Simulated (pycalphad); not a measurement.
All values are pycalphad results on the COST 507 light-alloy database (1999) (1 atm), not direct measurements. These are 1990s assessments: newer ones move some temperatures and phases. Amounts are mole fractions of atoms. Kinetics are ignored, which matters at the lower temperatures.

Question: Give the equilibrium state of Mg-2.801Al (wt.%) at 450 K.

Answer: 
```
T = 450.00 K, P = 101325 Pa, N = 1 mol of atoms
G = -15736 J/mol, H = 4109 J/mol, S = 44.10 J/(mol K)  (SER reference)
chemical potentials (J/mol): Mg -15629, Al -19848
phase             fraction      x(Mg)      x(Al)
HCP_A3              0.9920     0.9778     0.0222
ALMG_GAMMA          0.0080     0.5865     0.4135
```

Question: Give the equilibrium state of Mg-2.801Al (wt.%) at 900 K.

Answer: HCP_A3, fraction 0.531, with 1.3 Al wt.%; LIQUID, fraction 0.469, with 4.5 Al wt.%.

Database names, with the compositions (at.%) that they take in these runs: ALMG_GAMMA: Mg 59 Al 41. HCP_A3 is hcp.
